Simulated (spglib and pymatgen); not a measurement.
```cif
data_As2CrTi
_chemical_formula_sum 'Ti1 Cr1 As2'
_space_group_name_H-M_alt 'P-3m1'
_space_group_IT_number 164
_space_group_name_Hall '-P 3 2"'
_cell_length_a 3.64008
_cell_length_b 3.64008
_cell_length_c 5.93604
_cell_angle_alpha 90.000
_cell_angle_beta 90.000
_cell_angle_gamma 120.000
loop_
_atom_site_label
_atom_site_type_symbol
_atom_site_symmetry_multiplicity
_atom_site_Wyckoff_symbol
_atom_site_fract_x
_atom_site_fract_y
_atom_site_fract_z
_atom_site_occupancy
Ti1 Ti 1 a 0.00000 0.00000 0.00000 1
Cr1 Cr 1 b 0.00000 0.00000 0.50000 1
As1 As 2 d 0.66667 0.33333 0.26420 1
```

Problem. How many optical modes are there at Γ, of which symmetry, and which show in IR and Raman spectra?

Solution. Point group -3m, 4 atoms in the primitive cell, 12 modes. Γ = A1g + Eg + 3A2u + 3Eu. Acoustic: A2u + Eu. IR active: 2A2u + 2Eu. Raman active: A1g + Eg. Silent: none. (Labels as in phonopy's character tables, standard setting.)

Structure: Materials Project mp-1216963, relaxed with DFT. (spglib and pymatgen; tolerance 0.01 Å.)
